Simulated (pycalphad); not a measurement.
Source of the numbers: pycalphad with the COST 507 light-alloy database (1999); pressure 1 atm. These are 1990s assessments: newer ones move some temperatures and phases. Kinetics are ignored, which matters at the lower temperatures.

Molar enthalpy of Ti-2.304Ta (wt.%) in equilibrium (SER reference):

```tsv
T (°C)	H (kJ/mol)	phases
2577	112.09	liquid
2377	102.84	liquid
2177	93.59	liquid
1977	84.34	liquid
1777	75.10	liquid
1677	70.47	liquid
1577	52.47	bcc
1477	48.91	bcc
1377	45.48	bcc
1177	38.99	bcc
977	32.88	bcc
777	22.42	hcp
577	15.95	hcp
377	9.84	hcp
```

Cooling from 1677 °C to 1577 °C, across the freezing range, releases 18.0 kJ/mol, or 370 J/g. The slope is 46 J/(mol K) in the liquid and 36 J/(mol K) just below the solidus, where it includes any heat of precipitation. Liquidus 1676 °C, solidus 1673 °C. Changes were sought between steps of 100 K, so a narrower field can be missed.
